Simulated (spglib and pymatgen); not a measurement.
Film: Sr(NiAs)2, I4/mmm (No. 139), a = b = 4.0733 Å, c = 10.9912 Å, α = β = γ = 90.00°.

Substrate: Si, Fd-3m, origin choice 1 (No. 227), a = b = c = 5.4437 Å, α = β = γ = 90.00°; face (001).

### Question
How well do low-index faces of Sr(NiAs)2 match Si (001)? Give a small common cell within about 3 % in length and 1 % in angle.

### Answer
This is not unique; one that fits is lattice matching after Zur and McGill, cells up to 250 Å², about 3 % in length and 1 % in angle, strain as put on the film; geometry alone, chemistry at the interface ignored.

| film face | film meshes | substrate meshes | area (Å²) | side 1 (Å) | side 2 (Å) | angle (°) | strain 1 (%) | strain 2 (%) |
|---|---|---|---|---|---|---|---|---|
| (001) | 8 | 9 | 133.4 | 11.55 | 11.55 | 90.0 | +0.2 | +0.2 |
| (100) | 4 | 12 | 177.8 | 10.89 | 16.33 | 90.0 | -0.9 | +0.2 |
| (110) | none | – | – | – | – | – | – | – |
| (101) | 8 | 13 | 192.6 | 8.61 | 22.44 | 85.6 | +1.7 | -0.8 |

Si: The structure is the DFT-relaxed one (GGA, GGA+U or r2SCAN) of Materials Project entry mp-149.

Structure: Materials Project mp-4316, relaxed with DFT. Analysis: spglib and pymatgen, 0.01 Å.
